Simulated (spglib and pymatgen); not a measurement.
Hf5Sb3 in Pnma

Space group Pnma (No. 62); a = 7.4018 Å, b = 8.7702 Å, c = 10.7661 Å, α = β = γ = 90.00°

```tsv
atom	site	symmetry	x	y	z
Hf	8d	1	0.1967	0.5570	0.4370
Hf	4c	.m.	0.1351	0.2500	0.7163
Hf	4c	.m.	0.3071	0.2500	0.2241
Hf	4c	.m.	0.4729	0.2500	0.4895
Sb	4c	.m.	0.0816	0.2500	0.4558
Sb	8d	1	0.0764	0.5076	0.1737
```

**Question.** Generate every atomic position in the conventional cell.

**Answer.** 32 atoms, in fractional coordinates:

```tsv
atom	x	y	z
Hf	0.1967	0.5570	0.4370
Hf	0.1967	0.9430	0.4370
Hf	0.3033	0.0570	0.9370
Hf	0.3033	0.4430	0.9370
Hf	0.6967	0.5570	0.0630
Hf	0.6967	0.9430	0.0630
Hf	0.8033	0.0570	0.5630
Hf	0.8033	0.4430	0.5630
Hf	0.1351	0.2500	0.7163
Hf	0.3649	0.7500	0.2163
Hf	0.6351	0.2500	0.7837
Hf	0.8649	0.7500	0.2837
Hf	0.1929	0.7500	0.7241
Hf	0.3071	0.2500	0.2241
Hf	0.6929	0.7500	0.7759
Hf	0.8071	0.2500	0.2759
Hf	0.0271	0.7500	0.9895
Hf	0.4729	0.2500	0.4895
Hf	0.5271	0.7500	0.5105
Hf	0.9729	0.2500	0.0105
Sb	0.0816	0.2500	0.4558
Sb	0.4184	0.7500	0.9558
Sb	0.5816	0.2500	0.0442
Sb	0.9184	0.7500	0.5442
Sb	0.0764	0.5076	0.1737
Sb	0.0764	0.9924	0.1737
Sb	0.4236	0.0076	0.6737
Sb	0.4236	0.4924	0.6737
Sb	0.5764	0.5076	0.3263
Sb	0.5764	0.9924	0.3263
Sb	0.9236	0.0076	0.8263
Sb	0.9236	0.4924	0.8263
```

The structure is the DFT-relaxed one (GGA, GGA+U or r2SCAN) of Materials Project entry mp-17466. Analysis: spglib and pymatgen, 0.01 Å.
